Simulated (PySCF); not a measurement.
Gas-phase reaction: 2 SiCl3 + O2 + 3 SiF2 = 2 SiO + 3 SiCl2F2

Computed with PySCF and rigid-rotor harmonic-oscillator thermochemistry at 1 bar. † marks an energy on the PBE0/def2-TZVP geometry and frequencies; other levels use their own. MP2 and CCSD(T) freeze the core. 6-31G* has spherical d functions here. Open shells (unrestricted): SiCl3 (multiplicity 2), O2 (multiplicity 3); the rest are closed-shell singlets. B3LYP is the form with VWN-RPA correlation. MP2 isn't extrapolated to the basis-set limit; its ΔH°(298 K) is -1035.0 kJ in def2-SVP and -1105.8 kJ in def2-TZVPP. CCSD(T) isn't extrapolated to the basis-set limit; its ΔH°(298 K) is -971.9 kJ in def2-SVP and -1041.0 kJ in def2-TZVPP. The harmonic model lacks anharmonicity and excited electronic states, which grow with temperature; levels with a mode under 35 cm⁻¹ are left out. Warning, large T1 diagnostic: SiO (CCSD(T)/def2-SVP†, CCSD(T)/def2-TZVPP†).

ΔH° and ΔS° at 298 K: B3LYP/6-31G* -930 kJ, -225 J/K; CCSD(T)/def2-SVP† -972 kJ, -224 J/K; CCSD(T)/def2-TZVPP† -1041 kJ, -224 J/K; M06-2X/def2-TZVP† -1005 kJ, -224 J/K; MP2/def2-TZVPP† -1106 kJ, -224 J/K; PBE0/def2-QZVP† -942 kJ, -224 J/K.

Question: With the heat capacities included, give log10 K (1 bar) at 500, 600, 1000, 1600, 2500 K from B3LYP/6-31G*, CCSD(T)/def2-SVP†, CCSD(T)/def2-TZVPP†, M06-2X/def2-TZVP†, MP2/def2-TZVPP†, PBE0/def2-QZVP†.

Answer: 
```json
[
 {"T (K)": "500", "B3LYP/6-31G*": "85.4", "CCSD(T)/def2-SVP†": "89.9", "CCSD(T)/def2-TZVPP†": "97.1", "M06-2X/def2-TZVP†": "93.4", "MP2/def2-TZVPP†": "103.9", "PBE0/def2-QZVP†": "86.7"},
 {"T (K)": "600", "B3LYP/6-31G*": "69.3", "CCSD(T)/def2-SVP†": "73.0", "CCSD(T)/def2-TZVPP†": "79.0", "M06-2X/def2-TZVP†": "75.9", "MP2/def2-TZVPP†": "84.6", "PBE0/def2-QZVP†": "70.3"},
 {"T (K)": "1000", "B3LYP/6-31G*": "37.1", "CCSD(T)/def2-SVP†": "39.3", "CCSD(T)/def2-TZVPP†": "42.9", "M06-2X/def2-TZVP†": "41.1", "MP2/def2-TZVPP†": "46.3", "PBE0/def2-QZVP†": "37.7"},
 {"T (K)": "1600", "B3LYP/6-31G*": "19.1", "CCSD(T)/def2-SVP†": "20.5", "CCSD(T)/def2-TZVPP†": "22.8", "M06-2X/def2-TZVP†": "21.6", "MP2/def2-TZVPP†": "24.9", "PBE0/def2-QZVP†": "19.5"},
 {"T (K)": "2500", "B3LYP/6-31G*": "8.5", "CCSD(T)/def2-SVP†": "9.4", "CCSD(T)/def2-TZVPP†": "10.9", "M06-2X/def2-TZVP†": "10.1", "MP2/def2-TZVPP†": "12.2", "PBE0/def2-QZVP†": "8.8"}
]
```
